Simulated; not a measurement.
PBE against B3LYP (VWN5) for Al2(mu-OH)2(Me)4, multiplicity 1. Each level is taken at its own relaxed geometries (where no basis is named, def2-SVP; DFT functionals carry a dispersion term only where D3 is named).

The structure compared is the lowest at B3LYP (VWN5) among those that both levels reach and that pass the checks made (modes over 15 cm⁻¹, clear bonding, no singlet with degenerate open orbitals and, where defined, T1 under 0.022 for singlets or 0.03 for open shells and <S²> within 0.1 of the pure value). Its geometry at B3LYP (VWN5):

```xyz
22

Al    -0.1067     1.0679    -0.9665
Al     0.1067    -1.0679     0.9665
O     -1.1455     0.2035     0.3513
H     -1.7925     0.6462     0.9118
C      0.2983     2.9087    -0.4038
H      1.0812     3.3646    -1.0368
H      0.6523     2.9680     0.6405
H     -0.5849     3.5688    -0.4871
C     -0.6527     0.6385    -2.8068
H      0.1406     0.8790    -3.5387
H     -1.5394     1.2220    -3.1146
H     -0.9060    -0.4280    -2.9394
O      1.1456    -0.2035    -0.3512
H      1.7926    -0.6461    -0.9117
C      0.6526    -0.6386     2.8069
H      1.5393    -1.2222     3.1147
H     -0.1406    -0.8792     3.5388
H      0.9061     0.4279     2.9396
C     -0.2983    -2.9086     0.4037
H      0.5849    -3.5687     0.4869
H     -0.6523    -2.9678    -0.6406
H     -1.0812    -3.3646     1.0367
```
Charge 0, spin multiplicity 1.

```tsv
quantity	PBE	B3LYP (VWN5)	PBE − B3LYP (VWN5)
mean C–Al bond (Å)	1.971	1.967	+0.004
mean C–H bond (Å)	1.112	1.105	+0.006
mean O–Al bond (Å)	1.900	1.888	+0.013
mean O–H bond (Å)	0.972	0.964	+0.008
highest mode (cm⁻¹)	3787	3894	-108
harmonic zero-point energy (kcal/mol)	105.17	107.52	-2.35
```

The ab initio and DFT runs are restricted. B3LYP (VWN5) started from a stationary point reached with GFN2-xTB; PBE started from a stationary point reached with GFN2-xTB. Only some starts were tried; other isomers or loose complexes may lie lower. Modes are matched by rank, not by symmetry. 

B3LYP (VWN5) is itself an approximate functional, so these are differences between two approximations. Differences are taken before rounding.
Bonds are judged by distance (1.2 times the sum of covalent radii, 1.32 for bridging hydrogen, 1.5 where pieces are held stiffly; atoms across a flat four-ring of two O, N, S or halogen bridges, and doubly bridged s-block atoms, are not joined).
